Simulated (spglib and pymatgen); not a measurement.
**Lu$_{3}$BC$_{3}$: one structure**

```yaml
crystal:
  lattice:
    - [2.47966, -2.49477, 0.00000]
    - [2.47966, 2.49477, 0.00000]
    - [0.00000, 0.00000, 15.65074]
  atoms:
    - { symbol: Lu, position: [0.58323, 0.41677, 0.39539] }
    - { symbol: Lu, position: [0.41677, 0.58323, 0.60461] }
    - { symbol: Lu, position: [0.41677, 0.58323, 0.89539] }
    - { symbol: Lu, position: [0.58323, 0.41677, 0.10461] }
    - { symbol: Lu, position: [0.91046, 0.08954, 0.75000] }
    - { symbol: Lu, position: [0.08954, 0.91046, 0.25000] }
    - { symbol: B, position: [0.00000, 0.00000, 0.50000] }
    - { symbol: B, position: [0.00000, 0.00000, 0.00000] }
    - { symbol: C, position: [0.09530, 0.90470, 0.41248] }
    - { symbol: C, position: [0.90470, 0.09530, 0.58752] }
    - { symbol: C, position: [0.90470, 0.09530, 0.91248] }
    - { symbol: C, position: [0.09530, 0.90470, 0.08752] }
    - { symbol: C, position: [0.59755, 0.40245, 0.25000] }
    - { symbol: C, position: [0.40245, 0.59755, 0.75000] }
```

Compute the reciprocal basis b1, b2, b3 (a_i·b_j = 2π δ_ij).

rows in 1/Å:
```
 1.2669  -1.2593   0.0000
 1.2669   1.2593   0.0000
 0.0000   0.0000   0.4015
```

Zone volume 1.281 Å⁻³.

Reduce the Γ-centred 12×12×4 Monkhorst–Pack mesh by symmetry and time reversal: how many points are left?

129 of 576.

Structure: Materials Project mp-10566, relaxed with DFT. Worked out with spglib and pymatgen to 0.01 Å.
